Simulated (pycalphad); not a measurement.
Effect of Cu content in Al-Cu-Mg

All values are pycalphad results on the COST 507 light-alloy database (1999) (1 atm), not direct measurements. The data set is of 1999 and partly superseded. Phase fractions are per mole of atoms.

| alloy | liquidus (°C) | first solid | solidus (°C) | phases at 227 °C |
|---|---|---|---|---|
| Al-3.25Cu-3.68Mg (at.%) | 625 | FCC_A1 | 503 | FCC_A1 0.87, SPHASE 0.13 |
| Al-4.88Cu-3.68Mg (at.%) | 615 | FCC_A1 | 503 | FCC_A1 0.82, SPHASE 0.14, ALCU_THETA 0.04 |
| Al-9.75Cu-3.68Mg (at.%) | 585 | FCC_A1 | 503 | FCC_A1 0.67, ALCU_THETA 0.19, SPHASE 0.14 |

Database names, with the compositions (at.%) that they take in these runs: SPHASE: Al 50 Cu 25 Mg 25; ALCU_THETA: Al 67 Cu 32. FCC_A1 is fcc.
